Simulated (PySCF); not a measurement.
Gas-phase reaction: SiF2 + 3 ClF ⇌ SiCl3F + 4 F

Energies from PySCF, thermal terms from the rigid-rotor harmonic-oscillator model, ideal gas at 1 bar. † marks an energy on the PBE0/def2-TZVP geometry and frequencies; other levels use their own. MP2 freezes the core. Open shells (unrestricted): F (multiplicity 2, electronic degeneracy 6); the rest are closed-shell singlets. Spin-orbit splitting is ignored; it lowers the true energy and changes the entropy of F. B3LYP is the form with VWN-RPA correlation. MP2 isn't extrapolated to the basis-set limit; its ΔH°(298 K) is 106.2 kJ in def2-SVP and 207.3 kJ in def2-TZVPP. The harmonic model lacks anharmonicity and excited electronic states, which grow with temperature; levels with a mode under 35 cm⁻¹ are left out.

ΔH° and ΔS° at 298 K: B3LYP/def2-TZVP† 248 kJ, 64 J/K; BLYP/def2-TZVP† 358 kJ, 64 J/K; M06-2X/def2-TZVP† 207 kJ, 64 J/K; MP2/def2-TZVPP† 207 kJ, 64 J/K; PBE/def2-SVP 307 kJ, 63 J/K; PBE/def2-TZVP† 343 kJ, 64 J/K.

Problem. With the heat capacities included, give log10 K (1 bar) at 500, 1000, 1600, 1800, 2500 K from B3LYP/def2-TZVP†, BLYP/def2-TZVP†, M06-2X/def2-TZVP†, MP2/def2-TZVPP†, PBE/def2-SVP, PBE/def2-TZVP†.

Solution. 
| T (K) | B3LYP/def2-TZVP† | BLYP/def2-TZVP† | M06-2X/def2-TZVP† | MP2/def2-TZVPP† | PBE/def2-SVP | PBE/def2-TZVP† |
|---|---|---|---|---|---|---|
| 500 | -22.4 | -33.9 | -18.1 | -18.2 | -28.6 | -32.3 |
| 1000 | -8.9 | -14.7 | -6.7 | -6.8 | -12.1 | -13.9 |
| 1600 | -3.6 | -7.2 | -2.2 | -2.3 | -5.6 | -6.7 |
| 1800 | -2.6 | -5.8 | -1.4 | -1.4 | -4.4 | -5.3 |
| 2500 | -0.2 | -2.5 | 0.7 | 0.6 | -1.5 | -2.2 |
